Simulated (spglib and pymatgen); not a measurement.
Space group Cmc2₁ (No. 36); a = 9.8720 Å, b = 5.7994 Å, c = 5.0431 Å, α = 90.00°, β = 90.00°, γ = 90.00°

```csv
atom,site,symmetry,x,y,z
Mg,8b,1,0.1650,0.1656,0.0234
V,4a,m..,0.0000,0.6638,0.0179
N,8b,1,0.3511,0.3164,0.1057
N,4a,m..,0.0000,0.3633,0.1519
```

Q: Generate every atomic position in the conventional cell.

A: 24 atoms, in fractional coordinates:

```tsv
atom	x	y	z
Mg	0.1650	0.1656	0.0234
Mg	0.1650	0.8344	0.5234
Mg	0.3350	0.3344	0.5234
Mg	0.3350	0.6656	0.0234
Mg	0.6650	0.3344	0.5234
Mg	0.6650	0.6656	0.0234
Mg	0.8350	0.1656	0.0234
Mg	0.8350	0.8344	0.5234
V	0.0000	0.3362	0.5179
V	0.0000	0.6638	0.0179
V	0.5000	0.1638	0.0179
V	0.5000	0.8362	0.5179
N	0.1489	0.1836	0.6057
N	0.1489	0.8164	0.1057
N	0.3511	0.3164	0.1057
N	0.3511	0.6836	0.6057
N	0.6489	0.3164	0.1057
N	0.6489	0.6836	0.6057
N	0.8511	0.1836	0.6057
N	0.8511	0.8164	0.1057
N	0.0000	0.3633	0.1519
N	0.0000	0.6367	0.6519
N	0.5000	0.1367	0.6519
N	0.5000	0.8633	0.1519
```

Structure: Materials Project mp-1029368, relaxed with DFT. (spglib and pymatgen; tolerance 0.01 Å.)
